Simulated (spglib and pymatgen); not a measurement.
```cif
data_As4Nd4Ni4
_chemical_formula_sum 'Nd4 Ni4 As4'
_space_group_name_H-M_alt 'P63/mmc'
_space_group_IT_number 194
_space_group_name_Hall '-P 6c 2c'
_cell_length_a 4.10127
_cell_length_b 4.10127
_cell_length_c 16.15346
_cell_angle_alpha 90.000
_cell_angle_beta 90.000
_cell_angle_gamma 120.000
loop_
_atom_site_label
_atom_site_type_symbol
_atom_site_symmetry_multiplicity
_atom_site_Wyckoff_symbol
_atom_site_fract_x
_atom_site_fract_y
_atom_site_fract_z
_atom_site_occupancy
Nd1 Nd 2 b 0.00000 0.00000 0.25000 1
Nd2 Nd 2 a 0.00000 0.00000 0.00000 1
Ni1 Ni 4 f 0.33333 0.66667 0.12782 1
As1 As 4 f 0.66667 0.33333 0.12323 1
```

Problem. Decompose the zone-centre vibrations into irreducible representations and say which are IR or Raman active.

Solution. Point group 6/mmm, 12 atoms in the primitive cell, 36 modes. Γ = 2A1g + 3B1g + 2E1g + 3E2g + 4A2u + 3B2u + 4E1u + 3E2u. Acoustic: A2u + E1u. IR active: 3A2u + 3E1u. Raman active: 2A1g + 2E1g + 3E2g. Silent: 3B1g + 3B2u + 3E2u. (Labels as in phonopy's character tables, standard setting.)

Problem. Which tensor components does the point group allow?

Solution. 
```
Property                                                                                Value
------------------------  -------------------------------------------------------------------
Point group                                                                             6/mmm
Centre of inversion                                                                       yes
Chiral (Sohncke) group                                                                     no
Spontaneous polarisation                                                            forbidden
Dielectric tensor                                       2 independent; non-zero ε11, ε22, ε33
Piezoelectric tensor                                                                 all zero
Elastic tensor            5 independent; non-zero C11, C12, C13, C22, C23, C33, C44, C55, C66
```

(Cartesian frame: a along x, b in the xy plane; Voigt indices.)

Coordinates from mp-1209847 of the Materials Project (computed, not measured). Analysis: spglib and pymatgen, 0.01 Å.
